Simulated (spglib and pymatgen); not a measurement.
Simulated powder pattern, Fe Kα, λ = 1.93735 Å (kinematic, ideal powder, no thermal factors, no anomalous dispersion; the 14 strongest lines at most, above 1 %, up to 2θ = 90°):

```csv
2θ (°),I/Imax (%)
21.50,34
30.01,51
36.04,85
39.58,67
43.38,100
45.48,34
47.98,68
48.37,68
50.46,66
57.76,37
60.17,44
71.56,19
72.29,25
78.59,36
```

Question: To which candidate does the pattern belong?
(A) Ho(GeRh)2, I4/mmm (No. 139), a = b = 4.1011 Å, c = 10.2593 Å, α = β = γ = 90.00°
(B) Ho2SiGe, Amm2 (No. 38), a = 3.8637 Å, b = 4.2451 Å, c = 10.5422 Å, α = β = γ = 90.00°
(C) HoAlGe, Cmcm (No. 63), a = 4.0113 Å, b = 10.3852 Å, c = 5.7216 Å, α = β = γ = 90.00°
(D) Ho(GePd)2, I4/mmm (No. 139), a = b = 4.2389 Å, c = 10.0542 Å, α = β = γ = 90.00°

Answer: C, HoAlGe, Cmcm (No. 63), a = 4.0113 Å, b = 10.3852 Å, c = 5.7216 Å, α = β = γ = 90.00°

Other candidates: Ho2SiGe, DFT-relaxed, Materials Project mp-1223968; Ho(GePd)2, DFT-relaxed, Materials Project mp-4742; Ho(GeRh)2, DFT-relaxed, Materials Project mp-569650.

The structure is the DFT-relaxed one (GGA, GGA+U or r2SCAN) of Materials Project entry mp-1077785. Analysis: spglib and pymatgen, 0.01 Å.
